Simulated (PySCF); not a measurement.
Gas-phase reaction: 2 BOF + F₂O ⇌ 2 BF₂ + 3 O

Computed with PySCF and rigid-rotor harmonic-oscillator thermochemistry at 1 bar. Table values come from the NASA 1993 polynomials. After a fit of one offset per element over all species, the range-separated, M06-2X, PBE0/def2-QZVP and CCSD(T)/def2-TZVPP enthalpies, where run, lie to one side of the table for BOF (+19 kJ/mol), BF₂ (+92 kJ/mol): a fault of the table's entry, another state or a shared error of the levels is possible; this was not checked at source. † marks an energy on the PBE0/def2-TZVP geometry and frequencies. CCSD(T) freezes the core. Open shells (unrestricted): BF₂ (multiplicity 2), O (multiplicity 3); the rest are closed-shell singlets. Spin-orbit splitting is ignored; it lowers the true energy and changes the entropy of O. B3LYP is the form with VWN-RPA correlation. For this reaction the table lies outside the span of B3LYP, CCSD(T), M06-2X, MP2, PBE0, r2SCAN, ωB97M-V, ωB97X-V in their largest bases here; which side is off was not settled. CCSD(T) isn't extrapolated to the basis-set limit. The table's entry may be an old estimate for BOF, F₂O, BF₂ (not checked at source).

B3LYP/def2-TZVP† gives ΔH°(298 K) = 872.3 kJ.

What does CCSD(T)/def2-TZVPP† give, and where does the table lie?

CCSD(T)/def2-TZVPP†: 820.4 kJ. Table: 747.1 kJ.
